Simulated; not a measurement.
# Bands, cutoff and cost in G0W0 for Sb (honeycomb monolayer)

How do accuracy and time trade against each other in G0W0 on Sb (honeycomb monolayer)?

Method: G0W0 on PBE, plane waves, PAW; PAW set soft_1.

## (1) The starting structure

The cell holds 2 atoms: 2 Sb. Cell: a = 4.081 Å, b = 4.081 Å, c = 26.500 Å, α = 90.0°, β = 90.0°, γ = 120.0°. Vacuum lies along c.

The structure was relaxed with PBE-D3(BJ). The runs that relaxed it are not among those shown. Spin-orbit coupling is left out unless a step names it. The Coulomb interaction is cut off across the vacuum.

## (2) 227 empty bands, screening to 41 eV

G0W0 replaces the xc potential by the self-energy, built once from these orbitals. Only a window of levels is corrected, while the sums run over the empty bands that the input names. This step takes PAW set soft_1 files.

Contents of input.yaml:

```yaml
crystal:
  lattice:
    - [4.0806412518, 0.0, 0.0]
    - [-2.0403206259, 3.5339389878, 0.0]
    - [0.0, 0.0, 26.5]
  atoms:
    - { symbol: Sb, position: [0.3333333333, 0.6666666667, 0.5309915296] }
    - { symbol: Sb, position: [0.6666666667, 0.3333333333, 0.4690084704] }
  periodic: [true, true, false]
kpoints:
  mp_grid: { grid: [3, 3, 1] }
hamiltonian:
  xc: pbe
  pseudopotentials: { kind: paw, paw: { folder: soft_1 } }
scf:
  occupations: { method: fixed }
gw:
  n_empty_bands: 227
  ecut_chi: 41
  qp_bands: [v2, c2]
  qp_kpoints: band_edges
  screening: { model: contour_deformation }
```

The run is started by

```sh
dft run input.yaml --threads 8 --pin off --max-ram 17510MiB --backend cpu --events-out ev --progress --plain --runs-dir out
```

Numbers of over 12 decimals in the logs are rounded to 6 here.

Log:

```text
Engine: dft, aarch64-unknown-linux-gnu
Pseudopotentials: kind: paw
Pseudopotential: Sb, paw, valence charge 15, recommended cutoff 420 eV (normal), soft_1/Sb.paw
Functional definition: PBE
  parameter kappa = 0.804
  parameter beta = 0.066725
  exchange = pbe_x(kappa = kappa, mu = beta*pi^2/3)
  correlation = pbe_c(beta = beta)
Crystal: 2 atoms, lattice volume = 382.150 Å³
Basis set: ecut = 420 eV, 7421 PW (Γ)
Bands: 19, of which v1, the nominal top of the filled ones, is band 15 counted from 1 (14 counted from 0)
Symmetry: 12 space group operations
Space group: P-3m1 (ITA 164), of the structure as read, at distance tolerance 7.3e-5 Å
k-points: 3 of 9
Non-local potential: Sb, projectors of the file, l = 0: 2, l = 1: 2, l = 2: 2, l = 3: 1
PAW form: soft (Blöchl's): semilocal exchange-correlation on the pseudo side does not see the compensation charge
PAW one-centre angular grid: Sb, 590 points (default); XC on 64 Gauss nodes
Initial density: superposition of atomic densities (neutral atoms: chi_scale 0, normalization atom)
Initial wavefunctions: pseudopotential atomic-orbital guess
Functional: x = pbe(κ = 0.804, μ = 0.219515), c = pbe(β = 0.066725)
iter 1 solved again at ethr=1.06e-3 eV; its pass at ethr=3.10e-3 eV (dr2=3.19e-1 eV) is discarded
SCF iter   1: F=—  HF=-12968.628318 eV  |F-HF|=—  |Δ(HF+E_count)|=         —  Δρ=8.58e-3  dr2=3.24e-1  ethr=1.06e-3  ⟨swp⟩=2.0  Hψ=371  notcnv=0  defer=4
preconditioner: auto → Resta (q_TF=auto, 1.785 Å⁻¹)  ε∞=1.6  [insulator: Δε(μ)=1.318 eV  Ē_g=8.024 eV  n_scr=20 (ndim 8)  ℏωp=6.0 eV  f_vac=0.763  ε∞_Penn≈1.6  vacuum switching on, ρ_ref=4.7e-3 e/Å³]
SCF iter   2: F=—  HF=-12968.585963 eV  |F-HF|=—  |Δ(HF+E_count)|=   4.24e-2  Δρ=4.54e-3  dr2=7.59e-2  ethr=1.06e-3  ⟨swp⟩=2.7  Hψ=77  notcnv=0  defer=4
SCF iter   3: F=—  HF=-12968.582349 eV  |F-HF|=—  |Δ(HF+E_count)|=   3.61e-3  Δρ=7.10e-4  dr2=1.26e-3  ethr=2.53e-4  ⟨swp⟩=4.0  Hψ=127  notcnv=0  defer=5
SCF iter   4: F=—  HF=-12968.582375 eV  |F-HF|=—  |Δ(HF+E_count)|=   2.61e-5  Δρ=1.73e-4  dr2=1.18e-4  ethr=4.19e-6  ⟨swp⟩=4.0  Hψ=132  notcnv=0  defer=4
SCF iter   5: F=—  HF=-12968.582424 eV  |F-HF|=—  |Δ(HF+E_count)|=   4.88e-5  Δρ=3.75e-5  dr2=4.94e-6  ethr=3.94e-7  ⟨swp⟩=4.0  Hψ=131  notcnv=0  defer=4
SCF iter   6: F=—  HF=-12968.582429 eV  |F-HF|=—  |Δ(HF+E_count)|=   4.96e-6  Δρ=7.95e-6  dr2=2.59e-7  ethr=1.65e-8  ⟨swp⟩=3.7  Hψ=108  notcnv=0  defer=4
SCF iter   7: F=-12968.582429 eV  HF=-12968.582429 eV  |F-HF|=1.11e-8  |Δ(HF+E_count)|=   3.23e-7  Δρ=2.05e-6  dr2=2.25e-8  ethr=3.33e-10  ⟨swp⟩=16.3  Hψ=389  notcnv=0
SCF 1 converged in 7 iterations: F = -12968.582429 eV  dr2 = 2.25e-8
  greatest PAW one-centre occupation: 0.995 electrons in one spin orbital (limit 2), on the Sb atom at site 1 (counted from 0), in its partial waves of l = 2
NSCF: frozen V_eff on 3 k-points
G₀W₀ screening: q 1/3
[... further progress lines ...]
NSCF: frozen V_eff on 1 k-points
SCF converged after 7 iterations
Free energy (F): -12968.582429 eV
Harris-Foulkes:  -12968.582429 eV  (|F-HF|=1.11e-8)
Internal energy: -12968.582429 eV  (E = F + TS)
E sigma→0 (E₀):  -12968.582429 eV
Fermi energy:    -4.528928 eV
--- Per-component energies (eV) ---
  E_band       = -749.989716
  E_kinetic    = 325.675438
  E_local      = -34469.571523  (includes V_loc(G=0)·N_el)
  E_nonlocal   = 779.910767
  E_hartree    = 16754.631494
  E_xc         = -196.784339
  E_vxc        = -180.158414  (∫ρ·V_xc dr)
  E_paw        = -9087.818050  (= ΣΔE_a)
  E_vpaw       = -715.124486  (= ΣTr[D̂ρ^β])
  E_aug_tail   = 0.000275  (compensation charges beyond the density's cutoff)
  E_ewald      = 12925.373509
  E_smearing   = -0.000000  (= −TS)
  E_closure    = 0.000000  (closes the sum)
  Σ components = -12968.582429   (vs F -12968.582429, Δ=0.00e0)
--- Band table (eV) ---
  k-point 0: bands = [... 11 lower, -10.9628, -5.3221, -4.5289, -4.5289, -2.9084, -1.7439, -1.7439, -0.4861]
  k-point 1: bands = [... 11 lower, -11.4820, -7.6828, -5.8451, -5.4909, -3.3356, -1.5352, -0.9882, 0.6249]
  k-point 2: bands = [... 11 lower, -13.0760, -8.1665, -6.4573, -6.4573, -3.1579, -1.0368, -1.0368, 1.9529]
--- G₀W₀: contour deformation, 6 samples at zero and on the imaginary axis and 1 off it, 9 q-points, 227 empty bands' worth ---
  eigenvalues of the whole cell's RPA ε∞ on this k-mesh (on a slab, of 1 + 4πα/V) = 1.1605, 8.0308, 8.0308; static W/v taken at q = 0 is 0.362826
  bands read: the sum over 242 bands ends inside a degenerate multiplet in 1 slot, whose members it reads at an even weight; the widest, k=2: bands 242 to 243 (counted from 1) at 1/2 each
  gw.qp_kpoints: band_edges: 3 of 3 stored k-points solved, in 1 pass; an edge of the gap read off the rows below is read off those points alone
    ik  band        ε_KS         Σx   Σc(E_QP)       V_xc       Z   E_QP_lin       E_QP  E_QP is
     0    14     -4.5289   -15.3597     1.5531   -13.8096  0.7086    -4.5258    -4.5258  root
     0    15     -4.5289   -15.3597     1.5531   -13.8096  0.7086    -4.5258    -4.5258  root
     0    16     -2.9084    -8.2681    -3.6883   -12.4737  0.7190    -2.3783    -2.3912  root
     0    17     -1.7439    -8.9519    -3.5471   -12.9969  0.6927    -1.2342    -1.2460  root
     1    14     -5.8451   -14.9905     1.9107   -12.9894  0.6912    -5.9359    -5.9353  root
     1    15     -5.4909   -13.8312     1.5350   -12.1864  0.6945    -5.6014    -5.6008  root
     1    16     -3.3356    -7.1352    -3.2008   -10.5994  0.7180    -3.0695    -3.0722  root
     1    17     -1.5352    -6.6287    -3.6968   -10.5886  0.6928    -1.2698    -1.2721  root
     2    14     -6.4573   -14.2175     1.9821   -12.0976  0.6684    -6.5964    -6.5951  root
     2    15     -6.4573   -14.2175     1.9821   -12.0976  0.6684    -6.5964    -6.5951  root
     2    16     -3.1579    -6.7602    -3.1509   -10.1250  0.7131    -2.9423    -2.9441  root
     2    17     -1.0368    -7.0493    -3.6125   -11.0134  0.7396    -0.6948    -0.6851  root
```

Wall time 6.1 s (8 threads of Arm Neoverse V1, shared host); peak memory 1.1 GiB; 41 s of CPU time.

Numbers from this step:

- bands summed: 242
- plane waves in the screening matrix: 219
- q-points in the mesh: 9
- G0W0 gap on the mesh: 1.454 eV
- k of the valence top: 0, 0, 0
- k of the conduction bottom: 0, 0.3333, 0
- starting gap on the mesh: 1.193 eV
- Z at the valence top: 0.7086
- Z at the conduction bottom: 0.7180
- least direct G0W0 gap on the computed points: 2.135 eV

The gap on the mesh goes from 1.19 eV to 1.45 eV, a correction of +0.26 eV. Between the two edge states, bare exchange in place of the xc potential would open the gap by 5.01 eV, and correlation takes back 4.75 eV.

## (3) 563 empty bands, screening to 75 eV

Bands and screening cutoff are moved together, since each hides the error of the other.

input.yaml, as its differences from that of step 2:

```diff
@@ -16,5 +16,6 @@
   occupations: { method: fixed }
+  convergence: { dr2_threshold: 1.0e-10 }
 gw:
-  n_empty_bands: 227
-  ecut_chi: 41
+  n_empty_bands: 563
+  ecut_chi: 75.0
   qp_bands: [v2, c2]
```

Log:

```text
[...]
Crystal: 2 atoms, lattice volume = 382.150 Å³
Basis set: ecut = 420 eV, 7421 PW (Γ)
Bands: 19, of which v1, the nominal top of the filled ones, is band 15 counted from 1 (14 counted from 0)
Symmetry: 12 space group operations
[...]
k-points: 3 of 9
[...]
SCF iter   9: F=-12968.582429 eV  HF=-12968.582429 eV  |F-HF|=1.64e-11  |Δ(HF+E_count)|=  2.27e-10  Δρ=5.12e-8  dr2=8.32e-12  ethr=1.00e-12  ⟨swp⟩=15.7  Hψ=378  notcnv=0
SCF 1 converged in 9 iterations: F = -12968.582429 eV  dr2 = 8.32e-12
[...]
NSCF: frozen V_eff on 3 k-points
G₀W₀ screening: q 1/3
[... further progress lines ...]
[...]
SCF converged after 9 iterations
Free energy (F): -12968.582429 eV
[...]
Internal energy: -12968.582429 eV  (E = F + TS)
E sigma→0 (E₀):  -12968.582429 eV
Fermi energy:    -4.529140 eV
[...]
--- Band table (eV) ---
  k-point 0: bands = [... 11 lower, -10.9629, -5.3222, -4.5291, -4.5291, -2.9086, -1.7441, -1.7441, -0.4862]
  k-point 1: bands = [... 11 lower, -11.4822, -7.6829, -5.8453, -5.4911, -3.3357, -1.5353, -0.9884, 0.6248]
  k-point 2: bands = [... 11 lower, -13.0762, -8.1667, -6.4575, -6.4575, -3.1580, -1.0369, -1.0369, 1.9529]
[...]
`?` marks the rows in doubt; gw_qp.tsv's column doubts and the gw_qp event give each row's grounds
[...]
0    14     -4.5291   -15.3597     1.2058   -13.8097  0.7052    -4.8778    -4.8733  root
     0    15     -4.5291   -15.3597     1.2058   -13.8097  0.7052    -4.8778    -4.8733  root
     0    16     -2.9086    -8.2682    -3.9423   -12.4738  0.7179    -2.6424    -2.6454  root
     0    17     -1.7441    -8.9519    -3.8152   -12.9969  0.6841    -1.5113    -1.5143  root
     1    14     -5.8453   -14.9905     1.6183   -12.9895  0.6838    -6.2359    -6.2280  root
     1    15     -5.4911   -13.8312     1.2656   -12.1864  0.6928    -5.8750    -5.8703  root
     1    16     -3.3357    -7.1353    -3.3900   -10.5995  0.7169    -3.2614    -3.2616  root
     1    17     -1.5353    -6.6288    -3.8938   -10.5887  0.6726    -1.4690    -1.4692  root
     2    14     -6.4575   -14.2175     1.7335   -12.0977  0.6714    -6.8554    -6.8438  root
     2    15     -6.4575   -14.2175     1.7335   -12.0977  0.6714    -6.8554    -6.8438  root
     2    16     -3.1580    -6.7603    -3.3202   -10.1250  0.7121    -3.1134    -3.1135  root
     2    17     -1.0369    -7.0494    -3.7850   -11.0136  1.0093    -0.8408    -0.8578  root ?
```

The job ended after 29 s (8 threads; peak memory 2.8 GiB).

This step gave:

* bands summed: 578
* plane waves in the screening matrix: 547
* q-points in the mesh: 9
* G0W0 gap on the mesh: 1.612 eV
* k of the valence top: 0, 0, 0
* k of the conduction bottom: 0, 0.3333, 0
* starting gap on the mesh: 1.193 eV
* Z at the valence top: 0.7052
* Z at the conduction bottom: 0.7169
* least direct G0W0 gap on the computed points: 2.228 eV

Against the run with 3×3×1 mesh, 227 empty bands, screening to 41 eV, PAW set soft_1 files, the gap moves by +0.16 eV.

## (4) Convergence and cost

Times are wall times on 8 threads of Arm Neoverse V1, shared host, good to a factor of about two.

```
 mesh           files            frequency  bands summed  cutoff (eV)  start (eV)  G0W0 (eV)   time  host memory (GiB)
3×3×1  PAW set soft_1  contour deformation           242           41       1.193      1.454  6.1 s                1.1
3×3×1  PAW set soft_1  contour deformation           578           75       1.193      1.612   29 s                2.8
```

How the two edges are built up, in eV (the quasiparticle level is the starting level plus Σx plus Σc less Vxc):

```
      run               edge  start      Σx     Σc     Vxc     Z     QP
242 bands        valence top  -4.53  -15.36   1.55  -13.81  0.71  -4.53
242 bands  conduction bottom  -3.34   -7.14  -3.20  -10.60  0.72  -3.07
578 bands        valence top  -4.53  -15.36   1.21  -13.81  0.71  -4.87
578 bands  conduction bottom  -3.34   -7.14  -3.39  -10.60  0.72  -3.26
```

## (5) What came out

```
242 bands, 41 eV                    : 1.454 eV
578 bands, 75 eV                    : 1.612 eV
estimated limit in bands and cutoff : 1.73 eV
mesh and start                      : 3×3×1, PBE
```

In words: A line in one over the bands through the two rungs gives 1.73 eV, +0.11 eV from the top rung; with two points alone it is an unchecked estimate. The rungs stand 0.27 eV (242 bands) and 0.11 eV (578 bands) from it. From 242 to 578 bands the gap moves by +0.16 eV while the time grows 4.8-fold. Σc changes by −0.35 eV at the valence top and −0.19 eV at the conduction bottom, so both edges matter. The mesh in the plane is coarse for a sheet; gap and any exciton binding can still move on denser ones. The many-body steps are scalar-relativistic: spin-orbit coupling is not in them.

[Paths, hosts, dates, memory and timing lines, banners, echoed tables and standing remarks are left out of the program output.]

[Logs are printed without paths, hosts, clocks, repeated set-up lines and the standing remarks that a program may print on its own settings, such as how far it seeks lower states.]

[Runs of the session that timed out or met a known fault of the program may be left out.]

[Cells called generated may have been cut or substituted from an entry of the Crystallography Open Database or the Materials Project.]

[Hosts, paths, dates, database ids (printed as entryN), source tags and the programs' standing remarks are cut or masked in the printed files.]
